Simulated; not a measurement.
Output of an unnamed-code run (abridged):

```
WARN the atoms were moved onto the symmetric positions of the space group found under crystal.symmetry.tolerance 1.0e-5 (fractional …
WARN dft: RAYON_NUM_THREADS=1 ignored (pool sized by the plan → 1); use --threads N
Pseudopotentials: kind: paw
Pseudopotential: Ni, paw, valence charge 18
Crystal: 5 atoms, lattice volume = 117.886 Å³
Basis set: ecut = 420 eV, 2203 PW (Γ), exchange–correlation on 36×36×300 points (8 copies of the dense FFT grid, shifted against one another)
Bands: 60, of which v1, the nominal top of the filled ones, is band 45 counted from 1 (44 counted from 0)
Symmetry: 12 space group operations
Space group: P-3m1 (ITA 164), of the structure as read, at distance tolerance 4.9e-5 Å
Magnetic group: BNS 164.85 (UNI 1315), of the structure as read, at distance tolerance 4.9e-5 Å
k-points: 24 of 196
Initial density: superposition of atomic densities (neutral atoms: chi_scale 0, normalization atom)
Starting moments: Σ|m| = 10 μB on 5 of 5 sites
Initial wavefunctions: pseudopotential atomic-orbital guess
Eigensolver: davidson
Functional: x = pbe(κ = 0.804, μ = 0.2195149727645171), c = pbe(β = 0.06672455060314922)
SCF iter   1: F=—  HF=-29193.912900 eV  |F-HF|=—  |Δ(HF+E_count)|=         —  Δρ=1.03e-1 (↑1.03e-1 ↓6.88e-2)  dr2=3.75e0  dr2_m=7.73e0  M=4.745 μB ∫|m|=5.124 μB  β_m=0.30  ethr=3.10e-3  ⟨swp⟩=10.3  Hψ=14207  notcnv=0  defer=54
Mixer restart at iter 1: flushing history
all-band conjugate gradients solve this SCF's bands
preconditioner: auto → LDOS
spin=Collinear: LDOS preconditioning applied to the charge; magnetization (m = ρ↑ − ρ↓) channel mixes plain (no charge-response kernel on spin).
SCF iter   2: F=—  HF=-29193.832625 eV  |F-HF|=—  |Δ(HF+E_count)|=   8.03e-2  Δρ=8.01e-2 (↑5.96e-2 ↓8.01e-2)  dr2=6.92e-1  dr2_m=5.21e0  M=4.224 μB ∫|m|=4.655 μB  β_m=0.60  ethr=3.10e-3  ⟨swp⟩=2.3  Hψ=4735  notcnv=0  defer=282
SCF iter   3: F=—  HF=-29197.319236 eV  |F-HF|=—  |Δ(HF+E_count)|=    3.49e0  Δρ=4.63e-2 (↑4.63e-2 ↓1.46e-2)  dr2=1.33e0  dr2_m=6.84e-1  M=3.987 μB ∫|m|=4.499 μB  β_m=0.64  ethr=7.69e-4  ⟨swp⟩=3.2  Hψ=6723  notcnv=0  defer=278
SCF iter   4: F=—  HF=-29197.389603 eV  |F-HF|=—  |Δ(HF+E_count)|=   7.04e-2  Δρ=1.97e-2 (↑6.50e-3 ↓1.97e-2)  dr2=6.91e-1  dr2_m=6.20e-2  M=3.376 μB ∫|m|=3.888 μB  β_m=0.62  ethr=7.69e-4  ⟨swp⟩=2.7  Hψ=5604  notcnv=0  defer=295
SCF iter   5: F=—  HF=-29197.338177 eV  |F-HF|=—  |Δ(HF+E_count)|=   5.14e-2  Δρ=6.03e-3 (↑3.29e-3 ↓6.03e-3)  dr2=6.50e-2  dr2_m=3.06e-3  M=3.389 μB ∫|m|=3.903 μB  β_m=0.65  ethr=7.67e-4  ⟨swp⟩=2.1  Hψ=4117  notcnv=0  defer=295
SCF iter   6: F=—  HF=-29197.330507 eV  |F-HF|=—  |Δ(HF+E_count)|=   7.67e-3  Δρ=3.77e-3 (↑1.39e-3 ↓3.77e-3)  dr2=2.47e-2  dr2_m=1.83e-3  M=3.378 μB ∫|m|=3.878 μB  β_m=0.62  ethr=7.22e-5  ⟨swp⟩=2.0  Hψ=4582  notcnv=0  defer=292
SCF iter   7: F=—  HF=-29197.326805 eV  |F-HF|=—  |Δ(HF+E_count)|=   3.70e-3  Δρ=9.01e-4 (↑9.01e-4 ↓5.32e-4)  dr2=1.11e-3  dr2_m=2.67e-4  M=3.387 μB ∫|m|=3.877 μB  β_m=0.57  ethr=2.74e-5  ⟨swp⟩=2.0  Hψ=4190  notcnv=0  defer=295
   [... 2 lines left out ...]
SCF iter  10: F=—  HF=-29197.326555 eV  |F-HF|=—  |Δ(HF+E_count)|=   5.99e-6  Δρ=9.34e-5 (↑7.61e-5 ↓9.34e-5)  dr2=9.59e-6  dr2_m=6.86e-6  M=3.390 μB ∫|m|=3.872 μB  β_m=0.68  ethr=1.05e-7  ⟨swp⟩=2.0  Hψ=3892  notcnv=0  defer=296
SCF iter  11: F=—  HF=-29197.326557 eV  |F-HF|=—  |Δ(HF+E_count)|=   1.53e-6  Δρ=4.22e-5 (↑2.23e-5 ↓4.22e-5)  dr2=2.78e-6  dr2_m=3.96e-7  M=3.391 μB ∫|m|=3.872 μB  β_m=0.64  ethr=1.07e-8  ⟨swp⟩=2.0  Hψ=3974  notcnv=0  defer=297
SCF iter  12: F=—  HF=-29197.326556 eV  |F-HF|=—  |Δ(HF+E_count)|=   5.18e-7  Δρ=2.61e-5 (↑1.15e-5 ↓2.61e-5)  dr2=7.60e-7  dr2_m=1.16e-7  M=3.390 μB ∫|m|=3.872 μB  β_m=0.80  ethr=3.09e-9  ⟨swp⟩=2.0  Hψ=4029  notcnv=0  defer=297
SCF iter  13: F=—  HF=-29197.326556 eV  |F-HF|=—  |Δ(HF+E_count)|=   1.16e-7  Δρ=6.52e-6 (↑2.65e-6 ↓6.52e-6)  dr2=7.44e-8  dr2_m=1.30e-8  M=3.390 μB ∫|m|=3.872 μB  β_m=0.89  ethr=8.44e-10  ⟨swp⟩=2.1  Hψ=4075  notcnv=0  defer=297
SCF iter  14: F=—  HF=-29197.326556 eV  |F-HF|=—  |Δ(HF+E_count)|=   1.22e-8  Δρ=4.30e-6 (↑1.37e-6 ↓4.30e-6)  dr2=4.51e-8  dr2_m=3.75e-9  M=3.390 μB ∫|m|=3.872 μB  β_m=0.91  ethr=8.27e-11  ⟨swp⟩=2.7  Hψ=4803  notcnv=0  defer=297
SCF iter  15: F=-29197.326556 eV  HF=-29197.326556 eV  |F-HF|=4.87e-8  |Δ(HF+E_count)|=   1.41e-9  Δρ=3.98e-6 (↑9.09e-7 ↓3.98e-6)  dr2=4.93e-8  dr2_m=2.80e-9  M=3.390 μB ∫|m|=3.872 μB  ethr=5.01e-11  ⟨swp⟩=12.1  Hψ=13921  notcnv=0
SCF 1 converged in 15 iterations: F = -29197.326556 eV  dr2 = 4.93e-8
SCF converged after 15 iterations
Magnetization: 3.3904 μB (46.6952 up, 43.3048 down)
Absolute magnetization: 3.8756 μB (∫|ρ↑−ρ↓|, with the PAW one-centre terms)
Spin contamination: 0.0459 ħ² per cell (⟨S²⟩ above its minimum at these occupations)
Per-site moments (μB) at R_I (Å): [(0.7220658284889881, 1.0236388494383561), (0.7234944605935879, 1.0236334138681187), (0.698081971654072, 1.0236334138681187), (0.7234944605935882, 1.0236334138681187), (0.7220658284889878, 1.0236388494383561)]
Free energy (F): -29197.326556 eV
Harris-Foulkes:  -29197.326556 eV  (|F-HF|=4.87e-8)
Internal energy: -29197.282584 eV  (E = F + TS)
E sigma→0 (E₀):  -29197.304570 eV
Entropy (-TS):   -0.043972 eV (-8.794 meV/atom)
Fermi energy:    5.726895 eV
--- Per-component energies (eV) ---
  E_band       = -2534.362783
  E_kinetic    = 1408.465890
  E_local      = -169610.664358  (includes V_loc(G=0)·N_el)
  E_nonlocal   = 3182.122967
  E_hartree    = 82830.379120
  E_xc         = -421.408703
  E_vxc        = -543.150730  (∫ρ·V_xc dr)
  E_paw        = -8151.809326  (= ΣΔE_a)
  E_vpaw       = -2631.849784  (= ΣTr[D̂ρ^β])
  E_aug_tail   = 0.002706  (compensation charges beyond the density's cutoff)
  E_ewald      = 61565.629120
  E_smearing   = -0.043972  (= −TS)
  E_closure    = -0.000000  (closes the sum)
  Σ components = -29197.326556   (vs F -29197.326556, Δ=0.00e0)
--- Forces (eV/Å), atoms counted from 1 ---
  atom   1  Ni    -0.00000000     0.00000000     0.08781508
  atom   2  Ni     0.00000000    -0.00000000    -0.11638090
  atom   3  Ni     0.00000000     0.00000000     0.00000000
  atom   4  Ni    -0.00000000     0.00000000     0.11638090
  atom   5  Ni     0.00000000    -0.00000000    -0.08781508
  max |Σ_I F_I| component: 1.16e-18 eV/Å
--- Stress (GPa, compression-positive) ---
       -1.667306       0.000000       0.000000
        0.000000      -1.667306      -0.000000
        0.000000      -0.000000      -0.325056
  P = ⅓ Tr σ = -1.2199 GPa (-12.199 kbar)
  The stress holds the Pulay correction. Without it, at fixed plane waves, as pw.x and ABINIT print it: P = -1.2476 GPa
--- Band table (eV; the first three rows and the last of 48) ---
  k-point 0 ↑: bands = ["-98.0157", "-98.0051", "-97.9910", "-97.7274", "-97.7274", "-58.4858", "-58.3890", "-58.3256", "-58.3001", "-58.3001", "-58.2960", "-58.2960", "-58.2643", "-58.2643", "-58.0920", "-58.0920", "-58.0920", "-58.0920", [...]
  k-point 1 ↑: bands = ["-98.0143", "-98.0039", "-97.9901", "-97.7262", "-97.7262", "-58.4832", "-58.3886", "-58.3281", "-58.3084", "-58.3025", "-58.3025", "-58.2981", "-58.2722", "-58.2661", "-58.1003", "-58.1002", "-58.0940", "-58.0940", [...]
  k-point 2 ↑: bands = ["-98.0103", "-98.0007", "-97.9877", "-97.7231", "-97.7231", "-58.4761", "-58.3884", "-58.3410", "-58.3308", "-58.3150", "-58.3092", "-58.3040", "-58.2934", "-58.2712", "-58.1234", "-58.1233", "-58.0998", "-58.0998", [...]
  k-point 23 ↓: bands = ["-97.0973", "-97.0672", "-97.0671", "-96.8079", "-96.8079", "-57.5795", "-57.5725", "-57.5572", "-57.5382", "-57.5252", "-57.5137", "-57.4807", "-57.4596", "-57.4579", "-57.3297", "-57.3297", "-57.3046", "-57.3045", [...]
```

The structure:

```xyz
5
Lattice="2.4815 0.0000 0.0000 1.2408 2.1491 0.0000 0.0000 0.0000 22.1047" Properties=species:S:1:pos:R:3 pbc="T T T"
Ni     0.0000     0.0000     7.0000
Ni     1.2408     0.7164     9.0262
Ni     2.4815     1.4327    11.0523
Ni     0.0000     0.0000    13.0785
Ni     1.2408     0.7164    15.1047
```
Moments meant for the start (each program seeds them in its own way; μB, in the order of the atoms Ni Ni Ni Ni Ni): 2.0 2.0 2.0 2.0 2.0.

**Question.** What input produced this log?

**Answer.** Other spellings and defaults could give the same log, and not every line can be read from it. The input that was run (DFT, PBE, plane waves, default PAW files):

Input for the unnamed code:
```yaml
# Ni
crystal:
  lattice:
    - [2.481549, 0.000000, 0.000000]
    - [1.240774, 2.149084, 0.000000]
    - [0.000000, 0.000000, 22.104688]
  atoms:
    - { symbol: Ni, position: [0.000000, 0.000000, 0.316675], spin: 2.0 }
    - { symbol: Ni, position: [0.333333, 0.333333, 0.408338], spin: 2.0 }
    - { symbol: Ni, position: [0.666667, 0.666667, 0.499998], spin: 2.0 }
    - { symbol: Ni, position: [0.000000, 0.000000, 0.591662], spin: 2.0 }
    - { symbol: Ni, position: [0.333333, 0.333333, 0.683325], spin: 2.0 }
basis:
  ecutwfc: 420.0
kpoints:
  mp_grid: { grid: [14, 14, 1] }
hamiltonian:
  xc: pbe
  pseudopotentials: { kind: paw }
magnetization:
  spin_polarized: true
scf:
  occupations: { method: gaussian, width: 0.1 }
output:
  forces: true
  eigenvalues: true
  stress: true
```

The starting cell has typed, rounded lattice constants, without a prior relaxation at this level. The slab is cut from that crystal, and its faces are unrelaxed. Its lattice was rescaled by up to half a per cent. The magnetic order is the one reached from the typed start; others were not searched systematically.

The unnamed code is a first-principles code.
